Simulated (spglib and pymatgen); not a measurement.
## Ca₃Al₃N₅: one structure

```
Ca3Al3N5
1.0
    5.62764     0.00000     0.00000
   -0.70154     6.88660     0.00000
   -2.07383    -2.83067     7.51385
Ca Al N
6 6 10
Direct
  0.81070   0.42350   0.60630
  0.18930   0.57650   0.39370
  0.66730   0.86230   0.88330
  0.33270   0.13770   0.11670
  0.66300   0.64200   0.20110
  0.33700   0.35800   0.79890
  0.90640   0.31460   0.96960
  0.09360   0.68540   0.03040
  0.70580   0.95390   0.57140
  0.29420   0.04610   0.42860
  0.12540   0.87760   0.71030
  0.87460   0.12240   0.28970
  0.96400   0.10390   0.78540
  0.03600   0.89610   0.21460
  0.83700   0.71070   0.51760
  0.16300   0.28930   0.48240
  0.76340   0.52210   0.89830
  0.23660   0.47790   0.10170
  0.38690   0.93770   0.61420
  0.61310   0.06230   0.38580
  0.25150   0.77580   0.88940
  0.74850   0.22420   0.11060
```

Q: Compute the reciprocal basis b1, b2, b3 (a_i·b_j = 2π δ_ij).

A: rows in 1/Å:
```
1.1165  0.1137  0.3510
0.0000  0.9124  0.3437
0.0000  0.0000  0.8362
```

Zone volume 0.8518 Å⁻³.

Q: How many irreducible k-points remain of a Γ-centred 6×5×5 mesh, with time reversal?

A: 76 of 150.

The structure is the DFT-relaxed one (GGA, GGA+U or r2SCAN) of Materials Project entry mp-1029921. Worked out with spglib and pymatgen to 0.01 Å.
